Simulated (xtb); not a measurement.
ClO$_{3}$Re (SMILES [O]=[Re](=[O])(=[O])[Cl]), singlet, from a rough starting geometry (GFN-xTB shapes and energies of metal compounds can be far from the true ones); GFN2-xTB (xtb).

The xtb input:
```
$ xtb mol.xyz --gfn 2 --opt vtight --json

# file mol.xyz
5

Re     0.10284228    -0.04511369    -0.04727787
O      1.09243597     1.25070293     0.32754086
O      0.85732910    -1.39991566     0.27228454
O     -0.41816097     0.09297544    -1.65565626
Cl    -1.61984376     0.15789397     1.14230331
```

What the program printed (banner, timings and long lists left out):

```
   ID    Z sym.   atoms
    1   75 Re     1
    2    8 O      2-4
    3   17 Cl     5

           -------------------------------------------------
          |                Calculation Setup                |
           -------------------------------------------------

           -------------------------------------------------
          |                 G F N 2 - x T B                 |
           -------------------------------------------------

          ...................................................
          :                      SETUP                      :
          :.................................................:
          :  # basis functions                  32          :
          :  # atomic orbitals                  30          :
          :  # shells                           12          :
          :  # electrons                        32          :
          :  max. iterations                   250          :
          :  Hamiltonian                  GFN2-xTB          :
          :  restarted?                      false          :
          :  GBSA solvation                  false          :
          :  PC potential                    false          :
          :  electronic temp.          300.0000000     K    :
          :  accuracy                    1.0000000          :
          :  -> integral cutoff          0.2500000E+02      :
          :  -> integral neglect         0.1000000E-07      :
          :  -> SCF convergence          0.1000000E-05 Eh   :
          :  -> wf. convergence          0.1000000E-03 e    :
          :  Broyden damping             0.4000000          :
          :  net charge                          0          :
          :  unpaired electrons                  0          :
          ...................................................

 iter      E             dE          RMSdq      gap      omega  full diag
   1    -19.8998281 -0.198998E+02  0.910E+00    2.64       0.0  T
   2    -19.8701892  0.296390E-01  0.103E+01    4.15       1.0  T
   3    -20.0555121 -0.185323E+00  0.387E+00    3.38       1.0  T
   4    -20.0494859  0.602621E-02  0.390E+00    3.41       1.0  T
   5    -20.0583684 -0.888252E-02  0.147E+00    3.36       1.0  T
   6    -20.0596596 -0.129115E-02  0.479E-01    3.38       1.0  T
   7    -20.0596893 -0.297668E-04  0.365E-01    3.40       1.0  T
   8    -20.0597558 -0.664756E-04  0.177E-01    3.40       1.0  T
   9    -20.0597738 -0.179852E-04  0.800E-02    3.40       1.0  T
  10    -20.0597786 -0.475876E-05  0.446E-02    3.40       1.0  T
  11    -20.0597811 -0.252430E-05  0.226E-02    3.41       2.0  T
  12    -20.0597822 -0.111510E-05  0.552E-03    3.41       8.1  T
  13    -20.0597822 -0.129280E-07  0.358E-03    3.41      12.5  T
  14    -20.0597822 -0.103904E-07  0.110E-03    3.41      40.8  T
  15    -20.0597822 -0.920441E-09  0.918E-04    3.41      48.7  T
  16    -20.0597822 -0.458613E-09  0.416E-04    3.41     107.4  T

   *** convergence criteria satisfied after 16 iterations ***

         :::::::::::::::::::::::::::::::::::::::::::::::::::::
         ::                     SUMMARY                     ::
         :::::::::::::::::::::::::::::::::::::::::::::::::::::
         :: total energy             -19.976640967643 Eh    ::
         :: gradient norm              0.139208098038 Eh/a0 ::
         :: HOMO-LUMO gap              3.407106497842 eV    ::
         ::.................................................::
         :: SCC energy               -20.059781522726 Eh    ::
         :: -> isotropic ES            0.066380176313 Eh    ::
         :: -> anisotropic ES          0.000698588880 Eh    ::
         :: -> anisotropic XC         -0.004237236298 Eh    ::
         :: -> dispersion             -0.004156084765 Eh    ::
         :: repulsion energy           0.083140555083 Eh    ::
         :: add. restraining           0.000000000000 Eh    ::
         :: total charge              -0.000000000000 e     ::
         :::::::::::::::::::::::::::::::::::::::::::::::::::::

      -----------------------------------------------------------
     |                   =====================                   |
     |                        A N C O P T                        |
     |                   =====================                   |
     |               Approximate Normal Coordinate               |
     |                Rational Function Optimizer                |
      -----------------------------------------------------------
      -----------------------------------------------------------
     |                   =====================                   |
     |                        A N C O P T                        |
     |                   =====================                   |
     |               Approximate Normal Coordinate               |
     |                Rational Function Optimizer                |
      -----------------------------------------------------------

          ...................................................
          :                      SETUP                      :
          :.................................................:
          :   optimization level         verytight          :
          :   max. optcycles                   200          :
          :   ANC micro-cycles                  20          :
          :   degrees of freedom                 9          :
          :.................................................:
          :   RF solver                   davidson          :
          :   write xtbopt.log                true          :
          :   linear?                        false          :
          :   energy convergence         0.1000000E-06 Eh   :
          :   grad. convergence          0.2000000E-03 Eh/α :
          :   maxmium RF displ.          1.0000000          :
          :   Hlow (freq-cutoff)         0.1000000E-01      :
          :   Hmax (freq-cutoff)         5.0000000          :
[...]
 * total energy  :   -19.9766410 Eh     change       -0.1908411E-09 Eh
 * total energy  :   -19.9833709 Eh     change       -0.6729977E-02 Eh
 * total energy  :   -19.9839765 Eh     change       -0.6056039E-03 Eh
 * total energy  :   -19.9840333 Eh     change       -0.5679429E-04 Eh
 * total energy  :   -19.9840516 Eh     change       -0.1826863E-04 Eh
 * total energy  :   -19.9840562 Eh     change       -0.4632580E-05 Eh
 * total energy  :   -19.9840571 Eh     change       -0.8645496E-06 Eh
 * total energy  :   -19.9840572 Eh     change       -0.8667617E-07 Eh
   *** GEOMETRY OPTIMIZATION CONVERGED AFTER 8 ITERATIONS ***
[...]

   *** convergence criteria satisfied after 3 iterations ***

         :::::::::::::::::::::::::::::::::::::::::::::::::::::
         ::                     SUMMARY                     ::
         :::::::::::::::::::::::::::::::::::::::::::::::::::::
         :: total energy             -19.984057195461 Eh    ::
         :: gradient norm              0.000197746119 Eh/a0 ::
         :: HOMO-LUMO gap              3.520958127374 eV    ::
         ::.................................................::
         :: SCC energy               -20.052973696284 Eh    ::
         :: -> isotropic ES            0.065853460616 Eh    ::
         :: -> anisotropic ES          0.000776184361 Eh    ::
         :: -> anisotropic XC         -0.003841108189 Eh    ::
         :: -> dispersion             -0.004144876286 Eh    ::
         :: repulsion energy           0.068916500823 Eh    ::
         :: add. restraining           0.000000000000 Eh    ::
         :: total charge              -0.000000000000 e     ::
         :::::::::::::::::::::::::::::::::::::::::::::::::::::

           -------------------------------------------------
          |                Property Printout                |
           -------------------------------------------------

    * Orbital Energies and Occupations

         #    Occupation            Energy/Eh            Energy/eV
      -------------------------------------------------------------
         1        2.0000           -1.1402641             -31.0282
       ...           ...                  ...                  ...
         4        2.0000           -0.7255779             -19.7440
         5        2.0000           -0.5755976             -15.6628
         6        2.0000           -0.5716759             -15.5561
         7        2.0000           -0.5716721             -15.5560
         8        2.0000           -0.5672401             -15.4354
         9        2.0000           -0.5574405             -15.1687
        10        2.0000           -0.5574301             -15.1684
        11        2.0000           -0.5250579             -14.2876
        12        2.0000           -0.5207744             -14.1710
        13        2.0000           -0.5207711             -14.1709
        14        2.0000           -0.5037691             -13.7083
        15        2.0000           -0.5033544             -13.6970
        16        2.0000           -0.5033519             -13.6969 (HOMO)
        17                         -0.3739591             -10.1759 (LUMO)
        18                         -0.3739309             -10.1752
        19                         -0.3364363              -9.1549
        20                         -0.2739278              -7.4540
        21                         -0.2738941              -7.4530
        22                         -0.0535489              -1.4571
        23                         -0.0535487              -1.4571
        24                         -0.0342779              -0.9328
        25                         -0.0296880              -0.8079
        26                         -0.0296818              -0.8077
        27                          0.5337829              14.5250
       ...                                ...                  ...
        30                          1.0645326              28.9674
      -------------------------------------------------------------
                  HL-Gap            0.1293928 Eh            3.5210 eV
             Fermi-level           -0.4386555 Eh          -11.9364 eV

     #   Z          covCN         q      C6AA      α(0)
     1  75 Re       3.118     0.881   413.746    50.176
     2   8 O        0.771    -0.300    19.808     5.965
     3   8 O        0.771    -0.300    19.808     5.965
     4   8 O        0.771    -0.300    19.808     5.965
     5  17 Cl       0.805     0.018    98.566    15.188

 Mol. C6AA /au·bohr⁶  :       1821.161611
 Mol. C8AA /au·bohr⁸  :     133507.903804
 Mol. α(0) /au        :         83.259243

Wiberg/Mayer (AO) data.
largest (>0.10) Wiberg bond orders for each atom

 ---------------------------------------------------------------------------
     #   Z sym  total        # sym  WBO       # sym  WBO       # sym  WBO
 ---------------------------------------------------------------------------
     1  75 Re   7.481 --     4 O    2.065     2 O    2.065     3 O    2.065
                             5 Cl   1.285
     2   8 O    2.523 --     1 Re   2.065     3 O    0.163     4 O    0.163
                             5 Cl   0.132
     3   8 O    2.523 --     1 Re   2.065     2 O    0.163     4 O    0.163
                             5 Cl   0.132
     4   8 O    2.523 --     1 Re   2.065     2 O    0.163     3 O    0.163
                             5 Cl   0.132
     5  17 Cl   1.682 --     1 Re   1.285     3 O    0.132     2 O    0.132
                             4 O    0.132
 ---------------------------------------------------------------------------

Topologies differ in total number of bonds
Writing topology from bond orders to xtbtopo.mol

molecular dipole:
                 x           y           z       tot (Debye)
 q only:       -0.754       0.060       0.534
   full:       -1.206       0.097       0.854       3.762
molecular quadrupole (traceless):
                xx          xy          yy          xz          yz          zz
 q only:        1.501      -0.269      -1.517      -2.177       0.193       0.016
  q+dip:        1.214      -0.238      -1.242      -1.790       0.172       0.028
   full:        1.481      -0.281      -1.508      -2.171       0.202       0.028

optimized geometry written to: xtbopt.xyz

           -------------------------------------------------
          | TOTAL ENERGY              -19.984057195461 Eh   |
          | GRADIENT NORM               0.000197746119 Eh/α |
          | HOMO-LUMO GAP               3.520958127374 eV   |
           -------------------------------------------------

normal termination of xtb
```
